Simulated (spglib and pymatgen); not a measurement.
## Co2(GeS)3 in R-3

```cif
data_Co24Ge36S36
_chemical_formula_sum 'Co24 Ge36 S36'
_space_group_name_H-M_alt 'R-3 :H'
_space_group_IT_number 148
_space_group_name_Hall '-R 3'
_cell_length_a 11.30126
_cell_length_b 11.30126
_cell_length_c 13.87120
_cell_angle_alpha 90.000
_cell_angle_beta 90.000
_cell_angle_gamma 120.000
loop_
_atom_site_label
_atom_site_type_symbol
_atom_site_symmetry_multiplicity
_atom_site_Wyckoff_symbol
_atom_site_fract_x
_atom_site_fract_y
_atom_site_fract_z
_atom_site_occupancy
Co1 Co 18 f 0.50225 0.50215 0.24380 1
Co2 Co 6 c 0.00000 0.00000 0.24413 1
Ge1 Ge 18 f 0.27346 0.06220 0.06107 1
Ge2 Ge 18 f 0.01097 0.17335 0.33911 1
S1 S 18 f 0.18088 0.16200 0.16511 1
S2 S 18 f 0.11993 0.38740 0.23321 1
```

### Question
Which tensor components does the point group allow?

### Answer
* **Point group**: -3
* **Centre of inversion**: yes
* **Chiral (Sohncke) group**: no
* **Spontaneous polarisation**: forbidden
* **Dielectric tensor**: 2 independent; non-zero ε11, ε22, ε33
* **Piezoelectric tensor**: all zero
* **Elastic tensor**: 7 independent; non-zero C11, C12, C13, C14, C15, C22, C23, C24, C25, C33, C44, C46, C55, C56, C66

(Cartesian frame: a along x, b in the xy plane; Voigt indices.)

The structure is the DFT-relaxed one (GGA, GGA+U or r2SCAN) of Materials Project entry mp-2956. By spglib and pymatgen, symprec 0.01 Å.
